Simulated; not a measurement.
Input and output of a self-consistent single point for Os (P-3m1, 2 atoms in the cell) (unnamed code).

Level of theory: PBE (plane waves, PAW; the unnamed code).

```
CELL_PARAMETERS angstrom
      1.35817    -2.35243     0.00000
      1.35817     2.35243     0.00000
      0.00000     0.00000     4.29840
ATOMIC_POSITIONS crystal
  Os 0.33333 0.66667 0.26163
  Os 0.66667 0.33333 0.75000
```

Reference input (self-consistent single point, DFT, PBE, plane waves, default PAW files): basis.ecutwfc = 420 eV; kpoints.mp_grid.grid = 14 14 8; hamiltonian.xc = pbe; hamiltonian.pseudopotentials = {kind: paw} (the program's default PAW files); scf.occupations.method = fermi_dirac; scf.occupations.width = 0.1 eV. This run's input differs from it in these lines:

Input for the unnamed code:
```diff
@@ -12,3 +12,3 @@
 kpoints:
-  mp_grid: { grid: [14, 14, 8] }
+  mp_grid: { grid: [16, 16, 9] }
 hamiltonian:
```

Log, with long lists cut:

```
SCF iter   1: F=—  HF=-22769.034050 eV  |F-HF|=—  |Δ(HF+E_count)|=         —  Δρ=9.35e-3  dr2=8.23e-3  ethr=1.77e-3  ⟨swp⟩=4.7  Hψ=18274  notcnv=0
all-band conjugate gradients solve this SCF's bands
preconditioner: auto → none
SCF iter   2: F=—  HF=-22769.037091 eV  |F-HF|=—  |Δ(HF+E_count)|=   3.04e-3  Δρ=5.47e-3  dr2=2.80e-3  ethr=2.57e-5  ⟨swp⟩=1.9  Hψ=7996  notcnv=0
SCF iter   3: F=—  HF=-22769.038526 eV  |F-HF|=—  |Δ(HF+E_count)|=   1.43e-3  Δρ=2.53e-4  dr2=1.10e-5  ethr=8.76e-6  ⟨swp⟩=2.0  Hψ=6573  notcnv=0
SCF iter   4: F=—  HF=-22769.038537 eV  |F-HF|=—  |Δ(HF+E_count)|=   1.05e-5  Δρ=9.53e-5  dr2=6.55e-6  ethr=3.45e-8  ⟨swp⟩=2.7  Hψ=8260  notcnv=0
SCF iter   5: F=—  HF=-22769.038536 eV  |F-HF|=—  |Δ(HF+E_count)|=   1.22e-6  Δρ=4.91e-5  dr2=1.72e-6  ethr=2.05e-8  ⟨swp⟩=2.0  Hψ=6677  notcnv=0
SCF iter   6: F=—  HF=-22769.038535 eV  |F-HF|=—  |Δ(HF+E_count)|=   3.87e-7  Δρ=1.32e-5  dr2=1.09e-7  ethr=5.38e-9  ⟨swp⟩=2.0  Hψ=6505  notcnv=0
SCF iter   7: F=-22769.038535 eV  HF=-22769.038535 eV  |F-HF|=1.66e-9  |Δ(HF+E_count)|=   2.34e-8  Δρ=2.10e-6  dr2=2.10e-9  ethr=3.13e-10  ⟨swp⟩=4.0  Hψ=14608  notcnv=0
SCF 1 converged in 7 iterations: F = -22769.038535 eV  dr2 = 2.10e-9
Free energy (F): -22769.038535 eV
Internal energy: -22769.003088 eV  (E = F + TS)
E sigma→0 (E₀):  -22769.020812 eV
Entropy (-TS):   -0.035447 eV (-17.723 meV/atom)
Fermi energy:    26.621234 eV
--- Forces (eV/Å), atoms counted from 1 ---
  atom   1  Os    -0.00000000     0.00000000    -0.96811377
  atom   2  Os    -0.00000000     0.00000000     0.96811377
--- Stress (GPa, compression-positive) ---
       17.482164       0.000000      -0.000000
        0.000000      17.482164       0.000000
        0.000000       0.000000      17.726893
  P = ⅓ Tr σ = 17.5637 GPa (175.637 kbar)
  The stress holds the Pulay correction. Without it, at fixed plane waves, as pw.x and ABINIT print it: P = 17.4651 GPa
```

The run converged in 7 iterations. Against the reference run the free energy falls by 2.5 meV/atom, the pressure goes from 17.72 to 17.56 GPa and the largest force moves little (0.967 to 0.968 eV/Å).

The starting cell has typed, rounded lattice constants, without a prior relaxation at this level. Its lattice was rescaled by up to half a per cent. One atom was moved a little off its site on purpose. Spin polarisation is off. With a pressure of about 18 GPa the cell is away from its equilibrium volume at this level. The unnamed code's pressure includes its estimate of the finite-basis (Pulay) stress.
